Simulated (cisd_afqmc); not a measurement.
Input (AFQMC/CISD/def2-TZVPP; cisd_afqmc is a phaseless AFQMC code with CISD trial states that reads the integrals written by the unnamed code):

Input for the unnamed code:
```python
import cisd_afqmc

open("ham.yaml", "w").write("""\
crystal:
  periodic: [false, false, false]
  atoms:
    - {symbol: Si, position_ang: [-0.34196988, -0.42795463, -0.33788351]}
    - {symbol: Br, position_ang: [-1.46334175, 1.50401359, -0.26043575]}
    - {symbol: Br, position_ang: [1.63381142, -0.12096279, -1.33689229]}
    - {symbol: Br, position_ang: [-0.03368172, -1.21186894, 1.73248144]}
basis:
  gaussian:
    orbitals: def2-TZVPP
magnetization: {spin_polarized: true, initial_magnetization: 1}
correlation: {method: ccsd, electrons: outside_noble_gas, hamiltonian_folder: ham}
""")
rep = cisd_afqmc.dft("ham.yaml")
e_ccsd = rep["correlation"]["coupled_cluster"]["energy"]["hartree"]
out = cisd_afqmc.run("ham", e_ccsd, trial="CISD", walkers=1000, populations=1, threads=12, dt=0.005, steps=40, early=24, settle=10, least=100,
    cut=5e-5, rank_cut=2e-4, target=0.0007, seconds=1500, seed=4, memory=62639, gpu=True)
```

Output:

```
orbitals 139, occupied [13, 12], factors 934 of 1235, rank of the doubles 1038 of 3162
E(HF) = -8006.305997
E(CCSD) on the cut factors = -8006.921050, shift to the whole factors -0.000005
Energy of the trial state on the determinant = -8006.921012
  tau behind 7.2 of longer steps, mean of the populations' last blocks
   2.0  -8006.95146
   4.0  -8006.95198
   6.0  -8006.94806
   8.0  -8006.95030
  10.0  -8006.94723
  12.0  -8006.95003
  14.0  -8006.95451
  16.0  -8006.95424
  18.0  -8006.95376
  20.0  -8006.95419
  22.0  -8006.95200
blocks 104 (0 outliers left out), error by blocks joined: 1: 0.00031, 2: 0.00042, 4: 0.00055, 8: 0.00070
E(AFQMC/CISD) = -8006.95163 +/- 0.00070
```

The two halves of the walk average -8006.94973 and -8006.95353 Eh, farther apart than the printed bar allows, so the bar may be too narrow.
